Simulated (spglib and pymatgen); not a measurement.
# Gd2Se2O in Pnma

Space group Pnma (No. 62); a = 16.199 Å, b = 3.965 Å, c = 7.073 Å, α = 90.00°, β = 90.00°, γ = 90.00°

```tsv
atom	site	symmetry	x	y	z
Gd	4c	.m.	0.0385	0.2500	0.6982
Gd	4c	.m.	0.1613	0.2500	0.2589
Se	4c	.m.	0.3199	0.2500	0.0508
Se	4c	.m.	0.0991	0.7500	0.0113
O	4c	.m.	0.0305	0.2500	0.3722
```

All Gd atoms are moved by 0.15 Å along [001], the rest is kept.

Question: Give the symmetry of the changed crystal and its independent sites.

Answer: Orthorhombic, point group mm2 (order 4, from 8), Pearson symbol oP20. (No energy is implied.) Sites in one of the equivalent settings:

Space group Pmn2₁ (No. 31); a = 3.9646 Å, b = 16.1993 Å, c = 7.0734 Å, α = 90.00°, β = 90.00°, γ = 90.00°

```csv
atom,site,symmetry,x,y,z
Gd,2a,m..,0.5000,0.2885,0.2194
Gd,2a,m..,0.0000,0.2115,0.8230
Gd,2a,m..,0.0000,0.0887,0.2623
Gd,2a,m..,0.0000,0.5887,0.2801
Se,2a,m..,0.0000,0.4301,0.0508
Se,2a,m..,0.0000,0.9301,0.4492
Se,2a,m..,0.5000,0.1509,0.4887
Se,2a,m..,0.0000,0.3491,0.5113
O,2a,m..,0.0000,0.2195,0.1278
O,2a,m..,0.0000,0.7195,0.3722
```

The structure is the DFT-relaxed one (GGA, GGA+U or r2SCAN) of Materials Project entry mp-669388. Worked out with spglib and pymatgen to 0.01 Å.
